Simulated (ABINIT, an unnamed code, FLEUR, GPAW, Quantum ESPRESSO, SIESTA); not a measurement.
## Code comparison for Mg6ZnCu (P1, 8 atoms in the cell)

Self-consistent single point.

```
CELL_PARAMETERS angstrom
      4.83797     0.00000     0.00000
      0.00000     3.12852     5.17206
      0.00000    -3.12852     5.17206
ATOMIC_POSITIONS crystal
  Mg 0.49215 0.83745 0.31998
  Mg 0.50830 0.34585 0.81726
  Mg 0.00807 0.63960 0.19294
  Mg 0.00292 0.16323 0.65408
  Mg 0.01422 0.66875 0.66639
  Mg 0.00578 0.17090 0.16128
  Zn 0.48968 0.83504 0.84141
  Cu 0.47888 0.33920 0.34668
```

All programs got the same cell, k-point mesh and kind of occupations (in the unnamed code's words: kpoints.mp_grid.grid = 3 3 3; scf.occupations.method = gaussian; scf.occupations.width = 0.0037 Ry); potentials, basis and cutoffs are each program's usual ones.

```json
[
 {"code": "unnamed code", "model": "PBEsol, PAW files made with PBE", "pressure (GPa)": "-0.45", "largest force (eV/Å)": "0.615", "cutoff": "default"},
 {"code": "ABINIT", "model": "PBEsol, PAW (JTH v2.0 PBE PAW, files made for PBE)", "pressure (GPa)": "-0.50", "largest force (eV/Å)": "0.615", "cutoff": "30 Ha"},
 {"code": "FLEUR", "model": "PBEsol, all-electron FLAPW (FLEUR), scalar-relativistic valence", "pressure (GPa)": "–", "largest force (eV/Å)": "0.616", "cutoff": "Kmax 4.1 1/bohr"},
 {"code": "SIESTA", "model": "GGA PBEsol, numerical atomic orbitals DZP, PseudoDojo PBEsol standard norm-conserving potentials (rewritten from UPF to PSML)", "pressure (GPa)": "0.35", "largest force (eV/Å)": "–", "cutoff": "grid 350 Ry"},
 {"code": "Quantum ESPRESSO", "model": "PBEsol, SSSP 1.1.2 efficiency (PBE) pseudopotentials", "pressure (GPa)": "-0.63", "largest force (eV/Å)": "0.623", "cutoff": "50 Ry"},
 {"code": "GPAW", "model": "PBEsol, GPAW PAW datasets PBEsol (made by gpaw-setup)", "pressure (GPa)": "-0.41", "largest force (eV/Å)": "0.623", "cutoff": "800 eV"}
]
```

Size of the force on each atom (eV/Å): Sizes of forces hide their directions.

| code | Mg1 | Mg2 | Mg3 | Mg4 | Mg5 | Mg6 | Zn7 | Cu8 |
|---|---|---|---|---|---|---|---|---|
| unnamed code | 0.491 | 0.187 | 0.615 | 0.208 | 0.376 | 0.174 | 0.236 | 0.262 |
| ABINIT | 0.491 | 0.192 | 0.615 | 0.211 | 0.377 | 0.175 | 0.238 | 0.264 |
| FLEUR | 0.492 | 0.188 | 0.616 | 0.209 | 0.377 | 0.174 | 0.239 | 0.268 |
| Quantum ESPRESSO | 0.494 | 0.188 | 0.623 | 0.212 | 0.381 | 0.175 | 0.236 | 0.264 |
| GPAW | 0.494 | 0.190 | 0.623 | 0.218 | 0.379 | 0.171 | 0.237 | 0.271 |

A dash marks a value that a program does not give, or that is left out as unsure.

The spread over the programs that give each value: pressure within 0.98 GPa; largest force within 0.008 eV/Å.

The starting cell comes from a database of computed structures (which also holds hypothetical and non-ambient phases and stackings), without a prior relaxation at this level. Its atoms were displaced at random from the sites of space group no. 38. On the unnamed code's run: Spin polarisation is off. Without a gap this mesh is coarse (it stands for a supercell whose shortest vector is 15 Å).

**Question.** Why do the programs differ, and what cannot be compared?

**Answer.** Differences of this kind can come from the potentials, where these differ, and from what each basis and cutoff leave unconverged. The valence holds different numbers of electrons (unnamed code 91, ABINIT 91, FLEUR 83, SIESTA 99, Quantum ESPRESSO 51, GPAW 83). The zero of total energies and Fermi levels follows the potentials and each program's conventions, so they are not compared here. SIESTA uses small atom-centred bases, whose incompleteness enters pressures, forces and empty levels differently from a plane-wave cutoff. FLEUR treats all electrons, but the usual bases taken here (sphere radii, linearisation, local orbitals, empty states) were not tested for convergence, so the values are no reference for the others. The unnamed code's pressure is given at a fixed set of plane waves, as the other plane-wave codes print theirs. The unnamed code's smearing width was typed in Ry to four decimals, so it matches the others to a few per cent.

The shared mesh is coarse (it stands for a supercell whose shortest vector is 15 Å), so the values are not converged in it.

Left out of this page: CP2K (unsound by tests on forces, stress, charge or solver warnings).

Keys are those of the unnamed code.
